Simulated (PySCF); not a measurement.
Gas-phase reaction: 2 (CH₃)₂S + 5 CS₂ → 2 S₆ + 3 C₃H₄ (allene)

Method: PySCF energies plus ideal-gas RRHO corrections (1 bar). † marks an energy on the PBE0/def2-TZVP geometry and frequencies; other levels use their own. MP2 freezes the core. 6-31G* has spherical d functions here. All species are closed-shell singlets. B3LYP is the form with VWN-RPA correlation. MP2 isn't extrapolated to the basis-set limit.

```csv
level,"ΔH°(298 K), kJ"
B3LYP/6-31G*,533
B3LYP/def2-TZVP†,(withheld)
MP2/def2-SVP†,749
MP2/def2-TZVPP†,(withheld)
r2SCAN/def2-TZVP†,328
LDA/def2-TZVP†,(withheld)
```

Task: Fill in the missing entries.

Result: 
- B3LYP/def2-TZVP†, ΔH°(298 K), kJ: 357
- MP2/def2-TZVPP†, ΔH°(298 K), kJ: 480
- LDA/def2-TZVP†, ΔH°(298 K), kJ: 145
